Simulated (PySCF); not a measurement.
Gas-phase reaction: 3 WO₂F₂ + 6 F₂ = 3 WF₆ + 2 O₃

Method: PySCF energies (xtb for GFN2) plus ideal-gas RRHO corrections (1 bar). † marks an energy on the PBE0/def2-TZVP geometry and frequencies; other levels use their own. All species are closed-shell singlets. B3LYP is the form with VWN-RPA correlation. W: scalar-relativistic def2 core potential, no spin-orbit coupling. WO₂F₂: computed as isolated molecules; such fragments, hydroxides, amides, oligomers or adducts are transient or little studied in the gas. Strong static correlation: O₃. Warning, point group unlike the PBE0 one: WO₂F₂ (GFN2-xTB).

```json
[
 {"level": "B3LYP/def2-TZVP†", "ΔH°(298 K), kJ": "[?]"},
 {"level": "GFN2-xTB", "ΔH°(298 K), kJ": "-3456"},
 {"level": "PBE/def2-TZVP†", "ΔH°(298 K), kJ": "[?]"},
 {"level": "PBE0/def2-QZVP†", "ΔH°(298 K), kJ": "[?]"},
 {"level": "r2SCAN/def2-TZVP†", "ΔH°(298 K), kJ": "-2132"},
 {"level": "ωB97X-V/def2-TZVP†", "ΔH°(298 K), kJ": "-2016"}
]
```

Q: What belongs in the gaps?

A: 
- B3LYP/def2-TZVP†, ΔH°(298 K), kJ: -1963
- PBE/def2-TZVP†, ΔH°(298 K), kJ: -2010
- PBE0/def2-QZVP†, ΔH°(298 K), kJ: -2027
